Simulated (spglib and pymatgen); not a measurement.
**Ba$_{2}$YbBiO$_{6}$ structure problem**

Ba2YbBiO6: trigonal, a = 6.1821 Å, b = 6.1821 Å, c = 15.0539 Å, α = 90.00°, β = 90.00°, γ = 120.00°.

**Question.** Compute d for (-2 3 2) and (311) and their interplanar angle.

**Answer.** d(-2 3 2) = 1.954 Å, d(311) = 1.478 Å, angle between normals 85.6°; both lie in the zone [1 8 -11].

**Question.** Compute d for (3 -1 1) and (-2 1 3) and their interplanar angle.

**Answer.** d(3 -1 1) = 2.006 Å, d(-2 1 3) = 2.632 Å, angle between normals 139.4°; both lie in the zone [-4 -11 1].

**Question.** Give the spacings of the planes (3 -2 1) and (213) and the angle between them.

**Answer.** d(3 -2 1) = 2.006 Å, d(213) = 1.877 Å, angle between normals 59.4°; both lie in the zone [-1 -1 1].

The structure is the DFT-relaxed one (GGA, GGA+U or r2SCAN) of Materials Project entry mp-545436. (spglib and pymatgen; tolerance 0.01 Å.)
